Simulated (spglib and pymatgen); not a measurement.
Space group Pnma (No. 62); a = 16.253 Å, b = 4.579 Å, c = 10.937 Å, α = 90.00°, β = 90.00°, γ = 90.00°

```json
[
 {"atom": "Ce", "site": "4c", "symmetry": ".m.", "x": "0.2497", "y": "0.2500", "z": "0.4158"},
 {"atom": "Ce", "site": "4c", "symmetry": ".m.", "x": "0.4965", "y": "0.2500", "z": "0.2541"},
 {"atom": "Sb", "site": "4c", "symmetry": ".m.", "x": "0.0679", "y": "0.2500", "z": "0.5547"},
 {"atom": "Sb", "site": "4c", "symmetry": ".m.", "x": "0.1513", "y": "0.7500", "z": "0.2286"},
 {"atom": "Sb", "site": "4c", "symmetry": ".m.", "x": "0.2899", "y": "0.2500", "z": "0.1170"},
 {"atom": "Sb", "site": "4c", "symmetry": ".m.", "x": "0.1045", "y": "0.2500", "z": "0.9369"},
 {"atom": "Rh", "site": "4c", "symmetry": ".m.", "x": "0.1826", "y": "0.2500", "z": "0.7263"},
 {"atom": "Rh", "site": "4c", "symmetry": ".m.", "x": "0.0927", "y": "0.7500", "z": "0.4470"},
 {"atom": "Rh", "site": "4c", "symmetry": ".m.", "x": "0.0567", "y": "0.7500", "z": "0.0352"}
]
```

Primitive lattice vectors (Å):
```
16.2528   0.0000   0.0000
 0.0000   4.5785   0.0000
 0.0000   0.0000  10.9367
```

### Question
Give the reciprocal lattice vectors (with 2π) and the volume of the Brillouin zone.

### Answer
rows in 1/Å:
```
0.3866  0.0000  0.0000
0.0000  1.3723  0.0000
0.0000  0.0000  0.5745
```

Zone volume 0.3048 Å⁻³.

### Question
Reduce the Γ-centred 3×10×4 Monkhorst–Pack mesh by symmetry and time reversal: how many points are left?

### Answer
36 of 120.

The structure is the DFT-relaxed one (GGA, GGA+U or r2SCAN) of Materials Project entry mp-1200949. Analysis: spglib and pymatgen, 0.01 Å.
